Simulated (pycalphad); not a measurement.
All values are pycalphad results on the COST 507 light-alloy database (1999) (1 atm), not direct measurements. The data set is of 1999 and partly superseded.

Al-5.127Ce (wt.%): equilibrium cooling sequence

| T (K) | phases above | phases below |
|---|---|---|
| 924.7 | liquid | fcc + liquid |
| 897.0 | fcc + liquid | AL11_CEND3L + fcc |

Changes were sought between steps of 25 K, so a narrower field can be missed.

Database names, with the compositions (at.%) that they take in these runs: AL11_CEND3L: Al 79 Ce 21.
